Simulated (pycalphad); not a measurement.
All values are pycalphad results on the COST 507 light-alloy database (1999) (1 atm), not direct measurements. The data set is of 1999 and partly superseded.

How does the equilibrium phase assembly of Zn-84.9Sn (at.%) change on cooling from 627 °C to 27 °C?


| T (°C) | phases above | phases below |
|---|---|---|
| 208.2 | liquid | hcp (Zn) + liquid |
| 198.6 | hcp (Zn) + liquid | bct (Sn) + hcp (Zn) |
Changes were sought between steps of 25 K, so a narrower field can be missed.
